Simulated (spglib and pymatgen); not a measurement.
A powder of Al3Cr is tetragonal.

Simulated powder pattern, Cu Kα, λ = 1.54184 Å (kinematic, ideal powder, no thermal factors, no anomalous dispersion; the 18 strongest lines at most, above 1 %, up to 2θ = 90°):

| 2θ (°) | I/Imax (%) |
|---|---|
| 22.10 | 5.0 |
| 25.94 | 14 |
| 33.36 | 3.5 |
| 40.38 | 100 |
| 41.21 | 3.6 |
| 45.09 | 18 |
| 47.89 | 30 |
| 53.34 | 1.5 |
| 55.26 | 2.6 |
| 57.23 | 1.1 |
| 64.99 | 1.4 |
| 67.88 | 20 |
| 70.06 | 8.8 |
| 79.99 | 12 |
| 84.10 | 21 |
| 87.30 | 9.6 |

### Question
What lattice and cell parameters give these lines?

### Answer
Centring I, a = b = 3.799 Å, c = 8.043 Å, α = β = γ = 90.00°. Lines: 22.10° (002), 25.94° (101), 33.36° (110), 40.38° (112), 41.21° (103), 45.09° (004), 47.89° (200), 53.34° (202), 55.26° (211), 57.23° (114), 64.99° (213), 67.88° (204), 70.06° (220), 79.99° (116), 84.10° (312), 87.30° (224). The structure behind the pattern has space group I4/mmm (No. 139); the lines alone need not fix it.

The structure is the DFT-relaxed one (GGA, GGA+U or r2SCAN) of Materials Project entry mp-867780. By spglib and pymatgen, symprec 0.01 Å.
